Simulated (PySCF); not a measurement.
Gas-phase reaction: 2 KCl = K2 + 2 Cl

Energies from PySCF (xtb for GFN2), thermal terms from the rigid-rotor harmonic-oscillator model, ideal gas at 1 bar. Table values come from the NASA 1993 polynomials. After a fit of one offset per element over all species, the range-separated, M06-2X, PBE0/def2-QZVP and CCSD(T)/def2-TZVPP enthalpies, where run, lie to one side of the table for K2 (-20 kJ/mol): a fault of the table's entry, another state or a shared error of the levels is possible; this was not checked at source. † marks an energy on the PBE0/def2-TZVP geometry and frequencies; other levels use their own. MP2 and CCSD(T) freeze the core. 6-31G* has spherical d functions here. Open shells (unrestricted): Cl (multiplicity 2, electronic degeneracy 6); the rest are closed-shell singlets. GFN2 has no spin-polarisation term. Spin-orbit splitting is ignored; it lowers the true energy and changes the entropy of Cl. B3LYP is the form with VWN-RPA correlation. For K the outer core is correlated in a valence basis, which is rough. MP2 isn't extrapolated to the basis-set limit; its ΔH°(298 K) is 691.5 kJ in def2-SVP and 783.2 kJ in def2-TZVPP. CCSD(T) isn't extrapolated to the basis-set limit; its ΔH°(298 K) is 651.4 kJ in def2-SVP and 737.5 kJ in def2-TZVPP. The harmonic model lacks anharmonicity and excited electronic states, which grow with temperature; levels with a mode under 35 cm⁻¹ are left out. The table's entry may be an old estimate for K2 (not checked at source).

```tsv
level	ΔH°(298 K), kJ	minus table	ΔG°(1400 K), kJ
table	795.6	-	644.2
B3LYP/6-31G*	712.8	-82.8	557.6
B3LYP/def2-TZVP†	751.5	-44.1	594.8
BLYP/def2-TZVP†	737.0	-58.6	580.3
CCSD(T)/def2-TZVPP†	737.5	-58.1	580.8
GFN2-xTB	670.3	-125.3	529.9
MP2/def2-TZVPP†	783.2	-12.4	626.5
PBE0/def2-QZVP†	779.0	-16.6	622.3
PBE0/def2-SVP†	735.5	-60.1	578.8
LDA/def2-TZVP†	829.8	34.2	673.1
ωB97X-V/def2-TZVP†	804.4	8.8	647.7
```
